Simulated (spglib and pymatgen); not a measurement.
Space group P6₃/mmc (No. 194); a = 8.252 Å, b = 8.252 Å, c = 8.016 Å, α = 90.00°, β = 90.00°, γ = 120.00°

| atom | site | symmetry | x | y | z |
|---|---|---|---|---|---|
| Y | 2b | -6m2 | 0.0000 | 0.0000 | 0.2500 |
| Y | 2d | -6m2 | 0.6667 | 0.3333 | 0.2500 |
| Ni | 4f | 3m. | 0.3333 | 0.6667 | 0.1028 |
| Ni | 6g | .2/m. | 0.5000 | 0.5000 | 0.5000 |
| Ni | 12j | m.. | 0.0440 | 0.3717 | 0.2500 |
| Ni | 12k | .m. | 0.3304 | 0.1652 | 0.0218 |

Primitive lattice vectors (Å):
```
 8.2524   0.0000   0.0000
-4.1262   7.1468   0.0000
 0.0000   0.0000   8.0161
```

Task: Give the reciprocal lattice vectors (with 2π) and the volume of the Brillouin zone.

Result: rows in 1/Å:
```
0.7614  0.4396  0.0000
0.0000  0.8792  0.0000
0.0000  0.0000  0.7838
```

Zone volume 0.5247 Å⁻³.

Task: Reduce the Γ-centred 3×3×3 Monkhorst–Pack mesh by symmetry and time reversal: how many points are left?

Result: 6 of 27.

Structure: Materials Project mp-1196175, relaxed with DFT. Analysis: spglib and pymatgen, 0.01 Å.
